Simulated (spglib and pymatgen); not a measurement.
Space group Cmme (No. 67); a = 7.6270 Å, b = 11.5503 Å, c = 5.4664 Å, α = β = γ = 90.00°

```tsv
atom	site	symmetry	x	y	z
Ba	4g	mm2	0.0000	0.2500	0.4361
Zr	4a	222	0.2500	0.0000	0.0000
F	16o	1	0.3077	0.1264	0.2482
F	8m	m..	0.0000	0.0653	0.1580
```

**Question.** What layers does a cut along (001) meet, and what is the surface unit cell?

**Answer.** Surface mesh 6.921 Å × 6.921 Å, angle 113.1°, area 44.05 Å². The stacking repeats (up to a lateral shift) every 5.466 Å. Layers (atoms within 0.1 Å grouped), per mesh:

```
layer  height (Å)  atoms  formal charge  gap to next (Å)
-----  ----------  -----  -------------  ---------------
1            0.00     Ba             +2             0.70
2            0.70     Ba             +2             1.03
3            1.73     F4             -4             0.49
4            2.22     F2             -2             0.86
5            3.08    Zr2             +8             0.86
6            3.95     F2             -2             0.49
7            4.44     F4             -4             1.03
```

With formal charges Ba +2, Zr +4, F -1: the layers are charged, but a repeat unit that starts at layer 2 has no dipole, Tasker type II (non-polar for that cut).

Structure: Materials Project mp-8232, relaxed with DFT. By spglib and pymatgen, symprec 0.01 Å.
